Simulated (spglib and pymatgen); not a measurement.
# GdZrSb: one structure

An unreduced description of a crystal follows.

```yaml
crystal:
  lattice:
    - [-2.15728, -2.15728, 25.20078]
    - [2.15728, 2.15728, 8.40026]
    - [0.00000, 4.31457, 0.00000]
  atoms:
    - { symbol: Gd, position: [0.01501, 0.55258, 0.61609] }
    - { symbol: Gd, position: [0.51501, 0.05258, 0.61609] }
    - { symbol: Gd, position: [0.19087, 0.72844, 0.61609] }
    - { symbol: Gd, position: [0.69087, 0.22844, 0.61609] }
    - { symbol: Sb, position: [0.41832, 0.95588, 0.61609] }
    - { symbol: Sb, position: [0.28757, 0.82513, 0.61609] }
    - { symbol: Sb, position: [0.78757, 0.32513, 0.61609] }
    - { symbol: Sb, position: [0.91832, 0.45588, 0.61609] }
    - { symbol: Zr, position: [0.85294, 0.39051, 0.11609] }
    - { symbol: Zr, position: [0.35294, 0.89051, 0.11609] }
    - { symbol: Zr, position: [0.10294, 0.64051, 0.11609] }
    - { symbol: Zr, position: [0.60294, 0.14051, 0.11609] }
```

**Question.** What is the symmetry of this crystal? Give space group, standard cell and sites.

**Answer.** Tetragonal, point group 4/mmm, Pearson symbol tI12; the primitive cell holds 6 atoms. Sites, in one of the equivalent choices of origin:

Space group I4/mmm (No. 139); a = b = 4.3146 Å, c = 16.8005 Å, α = β = γ = 90.00°

| atom | site | symmetry | x | y | z |
|---|---|---|---|---|---|
| Gd | 4e | 4mm | 0.0000 | 0.0000 | 0.3241 |
| Zr | 4c | mmm. | 0.0000 | 0.5000 | 0.0000 |
| Sb | 4e | 4mm | 0.0000 | 0.0000 | 0.1307 |

Coordinates from mp-1071459 of the Materials Project (computed, not measured). By spglib and pymatgen, symprec 0.01 Å.
